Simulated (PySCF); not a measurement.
Gas-phase reaction: 3 GaH(CH₃)₂ + 2 C₃H₇ (n-propyl) + CH₃CCl₃ → 3 Ga(CH₃)₂Cl + 2 C₄H₁₀ (n-butane)

Energies from PySCF, thermal terms from the rigid-rotor harmonic-oscillator model, ideal gas at 1 bar. S°(298 K) at PBE0/def2-TZVP differs from the NASA 1993 table for C₄H₁₀ (n-butane) (-9 J/mol/K); whether the harmonic model or the table's entry is off was not settled. † marks an energy on the PBE0/def2-TZVP geometry and frequencies; other levels use their own. MP2 freezes the core. 6-31G* has spherical d functions here. Open shells (unrestricted): C₃H₇ (n-propyl) (multiplicity 2); the rest are closed-shell singlets. Ga: all electrons, no relativistic terms. No R ln 2 is added for the mirror-image form of C₃H₇ (n-propyl). Methyl groups turn as free rotors in GaH(CH₃)₂, Ga(CH₃)₂Cl. GaH(CH₃)₂, Ga(CH₃)₂Cl: computed as isolated molecules; such fragments, hydroxides, amides, oligomers or adducts are transient or little studied in the gas. MP2 isn't extrapolated to the basis-set limit; its ΔH°(298 K) is -1010.8 kJ in def2-SVP and -998.5 kJ in def2-TZVPP. The harmonic model lacks anharmonicity and excited electronic states, which grow with temperature; levels with a mode under 35 cm⁻¹ are left out. Internal rotation in C₃H₇ (n-propyl), CH₃CCl₃, C₄H₁₀ (n-butane) is treated as a harmonic vibration of one conformer, which makes the entropy rough.

ΔH° and ΔS° at 298 K: BLYP/def2-TZVP† -916 kJ, -189 J/K; HF/6-31G* -911 kJ, -182 J/K; HF/def2-TZVP† -902 kJ, -189 J/K; M06-2X/def2-TZVP† -1004 kJ, -189 J/K; MP2/def2-SVP† -1011 kJ, -189 J/K; MP2/def2-TZVPP† -999 kJ, -189 J/K.

Problem. With the heat capacities included, give log10 K (1 bar) at 500, 600, 1200, 1400, 2000 K from BLYP/def2-TZVP†, HF/6-31G*, HF/def2-TZVP†, M06-2X/def2-TZVP†, MP2/def2-SVP†, MP2/def2-TZVPP†.

Solution. 
| T (K) | BLYP/def2-TZVP† | HF/6-31G* | HF/def2-TZVP† | M06-2X/def2-TZVP† | MP2/def2-SVP† | MP2/def2-TZVPP† |
|---|---|---|---|---|---|---|
| 500 | 85.6 | 85.5 | 84.2 | 94.9 | 95.6 | 94.3 |
| 600 | 69.6 | 69.6 | 68.4 | 77.3 | 77.9 | 76.8 |
| 1200 | 29.3 | 29.4 | 28.7 | 33.1 | 33.4 | 32.9 |
| 1400 | 23.5 | 23.7 | 23.0 | 26.8 | 27.1 | 26.6 |
| 2000 | 13.1 | 13.3 | 12.8 | 15.4 | 15.6 | 15.3 |
